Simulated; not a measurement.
Worked example: self-consistent single point of CrBr2 (P4_2/mnm, 6 atoms in the cell) in the unnamed code

Computed with PBEsol, default PAW files made with PBE (plane waves; the unnamed code).

Input as run:

Input for the unnamed code:
```yaml
# CrBr2
crystal:
  lattice:
    - [6.741990, 0.000000, 0.000000]
    - [0.000000, 6.741990, 0.000000]
    - [0.000000, 0.000000, 3.748060]
  atoms:
    - { symbol: Cr, position: [0.000000, 0.000000, 0.000000], spin: 3.0 }
    - { symbol: Cr, position: [0.500000, 0.500000, 0.500000], spin: 3.0 }
    - { symbol: Br, position: [0.318020, 0.318020, 0.000000] }
    - { symbol: Br, position: [0.681980, 0.681980, 0.000000] }
    - { symbol: Br, position: [0.181980, 0.818020, 0.500000] }
    - { symbol: Br, position: [0.818020, 0.181980, 0.500000] }
kpoints:
  mp_grid: { grid: [3, 3, 6], shift: [0.5, 0.5, 0.5] }
hamiltonian:
  xc: pbesol
  pseudopotentials: { kind: paw }
magnetization:
  spin_polarized: true
scf:
  occupations: { method: cold, width: 0.272 eV }
output:
  forces: true
  eigenvalues: true
  stress: true
```

Output, abridged:

```
WARN basis.ecutwfc = 420 eV, the default
WARN dft: RAYON_NUM_THREADS=1 ignored (pool sized by the plan → 1); use --threads N
Pseudopotentials: kind: paw
Pseudopotential: Cr, paw, valence charge 14
Pseudopotential: Br, paw, valence charge 7
Crystal: 6 atoms, lattice volume = 170.366 Å³
Basis set: ecut = 420 eV, 3333 PW (Γ), exchange–correlation on 96×96×54 points (8 copies of the dense FFT grid, shifted against one another)
Bands: 38, of which v1, the nominal top of the filled ones, is band 28 counted from 1 (27 counted from 0)
Symmetry: 16 space group operations
Space group: P42/mnm (ITA 136), of the structure as read, at distance tolerance 5.5e-5 Å
Magnetic group: BNS 136.495 (UNI 1155), of the structure as read, at distance tolerance 5.5e-5 Å
k-points: 9 of 54
PAW frozen core: Cr, regenerated for the run's functional, and the local potential with it
PAW frozen core: Br, regenerated for the run's functional, and the local potential with it
Initial density: superposition of atomic densities (chi_scale 0.1, normalization cell, long waves kept (reshape's long-wave potential 0.01 eV rms))
Starting moments: Σ|m| = 6 μB on 2 of 6 sites
Initial wavefunctions: pseudopotential atomic-orbital guess
Eigensolver: davidson
Functional: x = pbesol(κ = 0.804, μ = 0.12345679012345678), c = pbesol(β = 0.046)
SCF iter   1: F=—  HF=-17649.615575 eV  |F-HF|=—  |Δ(HF+E_count)|=         —  Δρ=7.88e-2 (↑7.88e-2 ↓2.80e-2)  dr2=8.23e0  dr2_m=4.13e0  M=8.000 μB ∫|m|=8.495 μB  β_m=0.30  ethr=3.10e-3  ⟨swp⟩=7.0  Hψ=3007  notcnv=0
Mixer restart at iter 1: flushing history
all-band conjugate gradients solve this SCF's bands
preconditioner: auto → Resta (q_TF=auto, 2.267 Å⁻¹)
spin=Collinear: Resta preconditioning applied to the charge; magnetization (m = ρ↑ − ρ↓) channel mixes plain (no charge-response kernel on spin).
SCF iter   2: F=—  HF=-17647.695840 eV  |F-HF|=—  |Δ(HF+E_count)|=    1.92e0  Δρ=3.70e-2 (↑3.70e-2 ↓2.50e-2)  dr2=1.23e0  dr2_m=1.39e0  M=8.000 μB ∫|m|=8.402 μB  β_m=0.43  ethr=3.10e-3  ⟨swp⟩=2.8  Hψ=1466  notcnv=0  defer=36
SCF iter   3: F=—  HF=-17647.319648 eV  |F-HF|=—  |Δ(HF+E_count)|=   3.76e-1  Δρ=1.30e-2 (↑1.30e-2 ↓1.17e-2)  dr2=1.22e-1  dr2_m=2.11e-1  M=8.000 μB ∫|m|=8.411 μB  β_m=0.57  ethr=2.19e-3  ⟨swp⟩=1.9  Hψ=988  notcnv=0  defer=36
SCF iter   4: F=—  HF=-17647.400144 eV  |F-HF|=—  |Δ(HF+E_count)|=   8.05e-2  Δρ=2.37e-3 (↑2.37e-3 ↓1.66e-3)  dr2=3.24e-2  dr2_m=5.82e-4  M=8.000 μB ∫|m|=8.425 μB  β_m=0.76  ethr=2.18e-4  ⟨swp⟩=2.0  Hψ=1074  notcnv=0  defer=36
SCF iter   5: F=—  HF=-17647.410146 eV  |F-HF|=—  |Δ(HF+E_count)|=   1.00e-2  Δρ=5.27e-4 (↑5.27e-4 ↓3.07e-4)  dr2=8.82e-4  dr2_m=1.38e-4  M=8.000 μB ∫|m|=8.438 μB  β_m=0.88  ethr=5.79e-5  ⟨swp⟩=2.2  Hψ=980  notcnv=0  defer=36
SCF iter   6: F=—  HF=-17647.410965 eV  |F-HF|=—  |Δ(HF+E_count)|=   8.18e-4  Δρ=2.09e-4 (↑2.09e-4 ↓1.67e-4)  dr2=3.58e-4  dr2_m=2.86e-6  M=8.000 μB ∫|m|=8.439 μB  β_m=0.94  ethr=1.58e-6  ⟨swp⟩=2.1  Hψ=1076  notcnv=0  defer=36
SCF iter   7: F=—  HF=-17647.395675 eV  |F-HF|=—  |Δ(HF+E_count)|=         —  Δρ=1.33e-3 (↑1.33e-3 ↓4.62e-5)  dr2=1.10e-3  dr2_m=6.94e-4  M=8.000 μB ∫|m|=8.463 μB  β_m=0.94  ethr=6.39e-7  ⟨swp⟩=2.0  Hψ=947  notcnv=0  defer=36
Mixer restart at iter 7: flushing history
iteration 7: the input's own smearing fills from here on; a Gaussian of 0.272 eV has filled iterations ahead of it
SCF iter   8: F=—  HF=-17647.395466 eV  |F-HF|=—  |Δ(HF+E_count)|=   2.09e-4  S|Δr|=    0.00e0  Δρ=4.16e-4 (↑4.16e-4 ↓1.32e-4)  dr2=3.67e-4  dr2_m=4.61e-5  M=8.000 μB ∫|m|=8.462 μB  β_m=0.93  ethr=6.39e-7  ⟨swp⟩=2.0  Hψ=1152  notcnv=0  defer=36
SCF iter   9: F=—  HF=-17647.395559 eV  |F-HF|=—  |Δ(HF+E_count)|=   9.32e-5  S|Δr|=    0.00e0  Δρ=4.95e-4 (↑4.95e-4 ↓1.43e-4)  dr2=6.54e-4  dr2_m=5.16e-5  M=8.000 μB ∫|m|=8.466 μB  β_m=0.68  ethr=6.39e-7  ⟨swp⟩=2.1  Hψ=1142  notcnv=0  defer=36
SCF iter  10: F=—  HF=-17647.395397 eV  |F-HF|=—  |Δ(HF+E_count)|=   1.62e-4  S|Δr|=    0.00e0  Δρ=2.86e-5 (↑2.86e-5 ↓2.01e-5)  dr2=2.96e-6  dr2_m=3.12e-7  M=8.000 μB ∫|m|=8.464 μB  β_m=0.78  ethr=6.39e-7  ⟨swp⟩=2.2  Hψ=1104  notcnv=0  defer=36
SCF iter  11: F=—  HF=-17647.395402 eV  |F-HF|=—  |Δ(HF+E_count)|=   4.49e-6  S|Δr|=    0.00e0  Δρ=6.37e-6 (↑6.37e-6 ↓5.68e-6)  dr2=5.75e-7  dr2_m=7.29e-9  M=8.000 μB ∫|m|=8.464 μB  β_m=0.89  ethr=5.29e-9  ⟨swp⟩=2.1  Hψ=941  notcnv=0  defer=36
SCF iter  12: F=-17647.395403 eV  HF=-17647.395403 eV  |F-HF|=6.82e-8  |Δ(HF+E_count)|=   9.61e-7  S|Δr|=    0.00e0  Δρ=2.63e-6 (↑2.63e-6 ↓1.88e-6)  dr2=7.84e-8  dr2_m=1.53e-9  M=8.000 μB ∫|m|=8.464 μB  ethr=1.79e-10  ⟨swp⟩=7.4  Hψ=3097  notcnv=0
SCF 1 converged in 12 iterations: F = -17647.395403 eV  dr2 = 7.84e-8
Stability not checked (fill_not_monotonic)
SCF converged after 12 iterations
Magnetization: 8.0000 μB (32.0000 up, 24.0000 down)
Absolute magnetization: 8.4578 μB (∫|ρ↑−ρ↓|, with the PAW one-centre terms)
Spin contamination: 0.0921 ħ² per cell (⟨S²⟩ above its minimum at these occupations)
Per-site moments (μB) at R_I (Å): [(3.5240364009506884, 1.053498809297878), (3.5240364009506893, 1.053498809297878), (-0.027853027680405273, 1.053498809297878), (-0.027853027680405158, 1.053498809297878), (-0.02785302768040518, 1.053498809297878), [...]
Free energy (F): -17647.395403 eV
Harris-Foulkes:  -17647.395403 eV  (|F-HF|=6.82e-8)
Internal energy: -17647.480797 eV  (E = F + TS)
E sigma→0 (E₀):  -17647.423867 eV
Entropy (-TS):   0.085394 eV (14.232 meV/atom)
Fermi energy:    4.904954 eV
Step filling:    the computed levels leave a gap of 0.3931 eV = 1.4 smearing widths
--- Per-component energies (eV) ---
  E_band       = -732.973593
  E_kinetic    = 1212.577204
  E_local      = -5817.232435  (includes V_loc(G=0)·N_el)
  E_nonlocal   = 456.903338
  E_hartree    = 2357.292335
  E_xc         = -1315.835521
  E_vxc        = -760.564183  (∫ρ·V_xc dr)
  E_paw        = -11156.748861  (= ΣΔE_a)
  E_vpaw       = -539.225755  (= ΣTr[D̂ρ^β])
  E_aug_tail   = 0.000729  (compensation charges beyond the density's cutoff)
  E_ewald      = -3385.126666
  E_core_change = 0.689080  (= ΣΔE_core)
  E_smearing   = 0.085394  (= −TS)
  E_closure    = -0.000000  (closes the sum)
  Σ components = -17647.395403   (vs F -17647.395403, Δ=0.00e0)
--- Forces (eV/Å), atoms counted from 1 ---
  atom   1  Cr     0.00000000    -0.00000000    -0.00000000
  atom   2  Cr    -0.00000000    -0.00000000    -0.00000000
  atom   3  Br     0.13567550     0.13567550     0.00000000
  atom   4  Br    -0.13567550    -0.13567550    -0.00000000
  atom   5  Br    -0.13567550     0.13567550    -0.00000000
  atom   6  Br     0.13567550    -0.13567550     0.00000000
  max |Σ_I F_I| component: 2.78e-17 eV/Å
--- Stress (GPa, compression-positive) ---
       -2.269180       0.000000       0.000000
        0.000000      -2.269180       0.000000
        0.000000       0.000000      -3.359347
  P = ⅓ Tr σ = -2.6326 GPa (-26.326 kbar)
  The stress holds the Pulay correction. Without it, at fixed plane waves, as pw.x and ABINIT print it: P = -2.6561 GPa
--- Band table (eV; the first three rows and the last of 18) ---
  k-point 0 ↑: bands = ["-67.5141", "-67.5141", "-39.1243", "-39.1242", "-39.0770", "-39.0770", "-38.8430", "-38.8430", "-10.9203", "-10.5654", "-10.3591", "-10.3213", "-1.0834", "-0.1889", "0.5470", "0.8438", "0.8733", "1.0992", "1.1539", "1.6044", [...]
  k-point 1 ↑: bands = ["-67.5140", "-67.5140", "-39.1281", "-39.1281", "-39.0764", "-39.0764", "-38.8428", "-38.8428", "-10.7335", "-10.4585", "-10.3052", "-10.2790", "-0.7531", "0.0078", "0.3361", "0.4277", "0.5436", "0.6152", "1.1402", "1.3015", [...]
  k-point 2 ↑: bands = ["-67.5138", "-67.5138", "-39.1319", "-39.1319", "-39.0758", "-39.0758", "-38.8426", "-38.8426", "-10.4891", "-10.3777", "-10.2499", "-10.2489", "-0.6996", "-0.4564", "0.1000", "0.2589", "0.3048", "0.5788", "1.0717", "1.1101", [...]
  k-point 8 ↓: bands = ["-63.8064", "-63.8064", "-35.6654", "-35.6654", "-35.5475", "-35.5475", "-34.8399", "-34.8399", "-10.4270", "-10.4270", "-10.2682", "-10.2682", "-0.4606", "-0.4606", "0.2501", "0.2501", "0.9317", "0.9317", "1.4793", "1.4793", [...]
```

The run converged in 12 iterations.

The starting cell comes from a database of computed structures (which also holds hypothetical and non-ambient phases and stackings), without a prior relaxation at this level. The magnetic order is the one reached from the typed start; others were not searched systematically. The unnamed code's pressure includes its estimate of the finite-basis (Pulay) stress.
